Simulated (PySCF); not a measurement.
Gas-phase reaction: 3 H₂BNH₂ ⇌ borazine + 6 H

Energies from PySCF, thermal terms from the rigid-rotor harmonic-oscillator model, ideal gas at 1 bar. † marks an energy on the PBE0/def2-TZVP geometry and frequencies; other levels use their own. CCSD(T) freezes the core. 6-31G* has spherical d functions here. Open shells (unrestricted): H (multiplicity 2); the rest are closed-shell singlets. B3LYP is the form with VWN-RPA correlation. H₂BNH₂: computed as isolated molecules; such fragments, hydroxides, amides, oligomers or adducts are transient or little studied in the gas. CCSD(T) isn't extrapolated to the basis-set limit. The harmonic model lacks anharmonicity and excited electronic states, which grow with temperature; levels with a mode under 35 cm⁻¹ are left out.

ΔH° and ΔS° at 298 K: B3LYP/6-31G* 1058 kJ, 290 J/K; B3LYP/def2-TZVP† 1090 kJ, 291 J/K; BLYP/def2-TZVP† 1083 kJ, 291 J/K; CCSD(T)/def2-SVP† 981 kJ, 291 J/K; HF/6-31G* 735 kJ, 290 J/K; HF/def2-TZVP† 771 kJ, 291 J/K.

Question: With the heat capacities included, give log10 K (1 bar) at 600, 800, 1600, 1800, 2000 K from B3LYP/6-31G*, B3LYP/def2-TZVP†, BLYP/def2-TZVP†, CCSD(T)/def2-SVP†, HF/6-31G*, HF/def2-TZVP†.

Answer: 
```
T (K)  B3LYP/6-31G*  B3LYP/def2-TZVP†  BLYP/def2-TZVP†  CCSD(T)/def2-SVP†  HF/6-31G*  HF/def2-TZVP†
-----  ------------  ----------------  ---------------  -----------------  ---------  -------------
600           -76.2             -79.0            -78.3              -69.4      -48.1          -51.1
800           -52.5             -54.6            -54.1              -47.4      -31.4          -33.7
1600          -16.3             -17.3            -17.1              -13.7       -5.7           -6.9
1800          -12.2             -13.1            -12.9               -9.9       -2.8           -3.8
2000           -8.9              -9.7             -9.5               -6.8       -0.4           -1.3
```
